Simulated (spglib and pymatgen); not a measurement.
# La2PBr2 in P-3m1

```cif
data_Br2La2P
_chemical_formula_sum 'La2 P1 Br2'
_space_group_name_H-M_alt 'P-3m1'
_space_group_IT_number 164
_space_group_name_Hall '-P 3 2"'
_cell_length_a 4.26955
_cell_length_b 4.26955
_cell_length_c 10.20334
_cell_angle_alpha 90.000
_cell_angle_beta 90.000
_cell_angle_gamma 120.000
loop_
_atom_site_label
_atom_site_type_symbol
_atom_site_symmetry_multiplicity
_atom_site_Wyckoff_symbol
_atom_site_fract_x
_atom_site_fract_y
_atom_site_fract_z
_atom_site_occupancy
La1 La 2 d 0.66667 0.33333 0.16066 1
P1 P 1 a 0.00000 0.00000 0.00000 1
Br1 Br 2 d 0.33333 0.66667 0.34360 1
```

Decompose the zone-centre vibrations into irreducible representations and say which are IR or Raman active.

Point group -3m, 5 atoms in the primitive cell, 15 modes. Γ = 2A1g + 2Eg + 3A2u + 3Eu. Acoustic: A2u + Eu. IR active: 2A2u + 2Eu. Raman active: 2A1g + 2Eg. Silent: none. (Labels as in phonopy's character tables, standard setting.)

The structure is the DFT-relaxed one (GGA, GGA+U or r2SCAN) of Materials Project entry mp-570988. (spglib and pymatgen; tolerance 0.01 Å.)
